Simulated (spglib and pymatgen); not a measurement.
```cif
data_CGaSm3
_chemical_formula_sum 'Sm3 Ga1 C1'
_space_group_name_H-M_alt 'Pm-3m'
_space_group_IT_number 221
_space_group_name_Hall '-P 4 2 3'
_cell_length_a 5.00216
_cell_length_b 5.00216
_cell_length_c 5.00216
_cell_angle_alpha 90.000
_cell_angle_beta 90.000
_cell_angle_gamma 90.000
loop_
_atom_site_label
_atom_site_type_symbol
_atom_site_symmetry_multiplicity
_atom_site_Wyckoff_symbol
_atom_site_fract_x
_atom_site_fract_y
_atom_site_fract_z
_atom_site_occupancy
Sm1 Sm 3 c 0.00000 0.50000 0.50000 1
Ga1 Ga 1 a 0.00000 0.00000 0.00000 1
C1 C 1 b 0.50000 0.50000 0.50000 1
```

Question: Which lines does a powder of this crystal give with Ag Kα radiation (λ = 0.560885 Å)?

Answer: Simulated powder pattern, Ag Kα, λ = 0.560885 Å (kinematic, ideal powder, no thermal factors, no anomalous dispersion; the 30 strongest lines at most, above 1 %, up to 2θ = 30°):

```json
[
 {"2θ (°)": "6.43", "d (Å)": "5.002", "I/Imax (%)": "8.1", "hkl": "(100)"},
 {"2θ (°)": "9.10", "d (Å)": "3.537", "I/Imax (%)": "3.8", "hkl": "(110)"},
 {"2θ (°)": "11.15", "d (Å)": "2.888", "I/Imax (%)": "100", "hkl": "(111)"},
 {"2θ (°)": "12.88", "d (Å)": "2.501", "I/Imax (%)": "57", "hkl": "(200)"},
 {"2θ (°)": "14.40", "d (Å)": "2.237", "I/Imax (%)": "4.4", "hkl": "(210)"},
 {"2θ (°)": "15.79", "d (Å)": "2.042", "I/Imax (%)": "2.1", "hkl": "(211)"},
 {"2θ (°)": "18.25", "d (Å)": "1.769", "I/Imax (%)": "44", "hkl": "(220)"},
 {"2θ (°)": "19.37", "d (Å)": "1.667", "I/Imax (%)": "2.4", "hkl": "(221)+(300)"},
 {"2θ (°)": "20.42", "d (Å)": "1.582", "I/Imax (%)": "1.1", "hkl": "(310)"},
 {"2θ (°)": "21.43", "d (Å)": "1.508", "I/Imax (%)": "51", "hkl": "(311)"},
 {"2θ (°)": "22.40", "d (Å)": "1.444", "I/Imax (%)": "16", "hkl": "(222)"},
 {"2θ (°)": "23.32", "d (Å)": "1.387", "I/Imax (%)": "1.1", "hkl": "(320)"},
 {"2θ (°)": "24.22", "d (Å)": "1.337", "I/Imax (%)": "1.3", "hkl": "(321)"},
 {"2θ (°)": "25.92", "d (Å)": "1.251", "I/Imax (%)": "7.6", "hkl": "(400)"},
 {"2θ (°)": "26.73", "d (Å)": "1.213", "I/Imax (%)": "1.5", "hkl": "(410)+(322)"},
 {"2θ (°)": "28.29", "d (Å)": "1.148", "I/Imax (%)": "22", "hkl": "(331)"},
 {"2θ (°)": "29.04", "d (Å)": "1.119", "I/Imax (%)": "21", "hkl": "(420)"},
 {"2θ (°)": "29.77", "d (Å)": "1.092", "I/Imax (%)": "1.1", "hkl": "(421)"}
]
```

Coordinates from mp-10602 of the Materials Project (computed, not measured). (spglib and pymatgen; tolerance 0.01 Å.)
